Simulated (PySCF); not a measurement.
Gas-phase reaction: BH2F + H2 ⇌ BH3 + HF

Method: PySCF energies (xtb for GFN2) plus ideal-gas RRHO corrections (1 bar). 6-31G* has spherical d functions here. All species are closed-shell singlets. B3LYP is the form with VWN-RPA correlation. BH2F: computed as isolated molecules; such fragments, hydroxides, amides, oligomers or adducts are transient or little studied in the gas. The harmonic model lacks anharmonicity and excited electronic states, which grow with temperature; levels with a mode under 35 cm⁻¹ are left out.

ΔH° and ΔS° at 298 K: B3LYP/6-31G* 190 kJ, 9 J/K; GFN2-xTB 128 kJ, 8 J/K; HF/6-31G* 156 kJ, 9 J/K.

Q: With the heat capacities included, give log10 K (1 bar) at 500, 600, 800, 1600, 2500 K from B3LYP/6-31G*, GFN2-xTB, HF/6-31G*.

A: 
```csv
T (K),B3LYP/6-31G*,GFN2-xTB,HF/6-31G*
500,-19.4,-13.0,-15.8
600,-16.1,-10.7,-13.1
800,-12.0,-8.0,-9.8
1600,-5.9,-3.9,-4.8
2500,-3.7,-2.5,-3.0
```
